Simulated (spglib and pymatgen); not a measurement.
Film: HfSiW, Pnma (No. 62), a = 6.9140 Å, b = 3.4958 Å, c = 8.1530 Å, α = β = γ = 90.00°.

Substrate: GaAs, F-43m (No. 216), a = b = c = 5.7502 Å, α = β = γ = 90.00°; face (001).

Task: How well do low-index faces of HfSiW match GaAs (001)? Give a small common cell within about 3 % in length and 1 % in angle.

Result: One answer among several that fit: lattice matching after Zur and McGill, cells up to 250 Å², about 3 % in length and 1 % in angle, strain as put on the film; geometry alone, chemistry at the interface ignored.

```json
[
 {"film face": "(100)", "film meshes": "7", "substrate meshes": "12", "area (Å²)": "198.4", "side 1 (Å)": "8.13", "side 2 (Å)": "24.40", "angle (°)": "90.0", "strain 1 (%)": "-0.3", "strain 2 (%)": "-0.3"},
 {"film face": "(010)", "film meshes": "3", "substrate meshes": "10", "area (Å²)": "165.3", "side 1 (Å)": "8.13", "side 2 (Å)": "20.33", "angle (°)": "90.0", "strain 1 (%)": "-0.3", "strain 2 (%)": "-2.0"},
 {"film face": "(001)", "film meshes": "none", "substrate meshes": "–", "area (Å²)": "–", "side 1 (Å)": "–", "side 2 (Å)": "–", "angle (°)": "–", "strain 1 (%)": "–", "strain 2 (%)": "–"},
 {"film face": "(110)", "film meshes": "none", "substrate meshes": "–", "area (Å²)": "–", "side 1 (Å)": "–", "side 2 (Å)": "–", "angle (°)": "–", "strain 1 (%)": "–", "strain 2 (%)": "–"}
]
```

GaAs: The structure is the DFT-relaxed one (GGA, GGA+U or r2SCAN) of Materials Project entry mp-2534.

The structure is the DFT-relaxed one (GGA, GGA+U or r2SCAN) of Materials Project entry mp-1102732. Analysis: spglib and pymatgen, 0.01 Å.
